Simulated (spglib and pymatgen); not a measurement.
```cif
data_H2Cl2Eu2
_chemical_formula_sum 'Eu2 H2 Cl2'
_space_group_name_H-M_alt 'P4/nmm :1'
_space_group_IT_number 129
_space_group_name_Hall 'P 4ab 2ab -1ab'
_cell_length_a 4.01898
_cell_length_b 4.01898
_cell_length_c 6.92999
_cell_angle_alpha 90.000
_cell_angle_beta 90.000
_cell_angle_gamma 90.000
loop_
_space_group_symop_operation_xyz
  'x, y, z'
  '-y+1/2, x+1/2, z'
  '-x, -y, z'
  'y+1/2, -x+1/2, z'
  'x+1/2, -y+1/2, -z'
  '-y, -x, -z'
  '-x+1/2, y+1/2, -z'
  'y, x, -z'
  '-x+1/2, -y+1/2, -z'
  'y, -x, -z'
  'x+1/2, y+1/2, -z'
  '-y, x, -z'
  '-x, y, z'
  'y+1/2, x+1/2, z'
  'x, -y, z'
  '-y+1/2, -x+1/2, z'
loop_
_atom_site_label
_atom_site_type_symbol
_atom_site_symmetry_multiplicity
_atom_site_Wyckoff_symbol
_atom_site_fract_x
_atom_site_fract_y
_atom_site_fract_z
_atom_site_occupancy
Eu1 Eu 2 c 0.50000 0.00000 0.20146 1
H1 H 2 a 0.00000 0.00000 0.00000 1
Cl1 Cl 2 c 0.00000 0.50000 0.35055 1
```

Q: How many optical modes are there at Γ, of which symmetry, and which show in IR and Raman spectra?

A: Point group 4/mmm, 6 atoms in the primitive cell, 18 modes. Γ = 2A1g + B1g + 3Eg + 3A2u + 3Eu. Acoustic: A2u + Eu. IR active: 2A2u + 2Eu. Raman active: 2A1g + B1g + 3Eg. Silent: none. (Labels as in phonopy's character tables, standard setting.)

Q: State what symmetry allows for the dielectric, piezoelectric and elastic tensors.

A: 
```
Item                                                                                    Value
------------------------  -------------------------------------------------------------------
Point group                                                                             4/mmm
Centre of inversion                                                                       yes
Chiral (Sohncke) group                                                                     no
Spontaneous polarisation                                                            forbidden
Dielectric tensor                                       2 independent; non-zero ε11, ε22, ε33
Piezoelectric tensor                                                                 all zero
Elastic tensor            6 independent; non-zero C11, C12, C13, C22, C23, C33, C44, C55, C66
```

(Cartesian frame: a along x, b in the xy plane; Voigt indices.)

Coordinates from mp-1070860 of the Materials Project (computed, not measured). By spglib and pymatgen, symprec 0.01 Å.
